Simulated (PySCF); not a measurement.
Gas-phase reaction: 6 SnO2 = 3 Sn2O2 + 2 O3

Energies from PySCF (xtb for GFN2), thermal terms from the rigid-rotor harmonic-oscillator model, ideal gas at 1 bar. † marks an energy on the PBE0/def2-TZVP geometry and frequencies; other levels use their own. MP2 and CCSD(T) freeze the core. All species are closed-shell singlets. B3LYP is the form with VWN-RPA correlation. Sn: scalar-relativistic def2 core potential, no spin-orbit coupling. SnO2, Sn2O2: computed as isolated molecules; such fragments, hydroxides, amides, oligomers or adducts are transient or little studied in the gas. MP2 isn't extrapolated to the basis-set limit. CCSD(T) isn't extrapolated to the basis-set limit. Strong static correlation: O3. Warning, large T1 diagnostic: O3, Sn2O2, SnO2 (CCSD(T)/def2-TZVPP†).

```csv
level,"ΔH°(298 K), kJ"
B3LYP/def2-TZVP†,-656
CCSD(T)/def2-TZVPP†,___
GFN2-xTB,-420
HF/def2-TZVP†,___
MP2/def2-SVP†,-745
PBE/def2-SVP,___
PBE/def2-TZVP†,-587
PBE0/def2-QZVP†,-703
PBE0/def2-TZVP,-717
LDA/def2-TZVP†,___
ωB97X-V/def2-TZVP†,-758
```

**Question.** What belongs in the gaps?

**Answer.** 
- CCSD(T)/def2-TZVPP†, ΔH°(298 K), kJ: -620
- HF/def2-TZVP†, ΔH°(298 K), kJ: -865
- PBE/def2-SVP, ΔH°(298 K), kJ: -840
- LDA/def2-TZVP†, ΔH°(298 K), kJ: -741
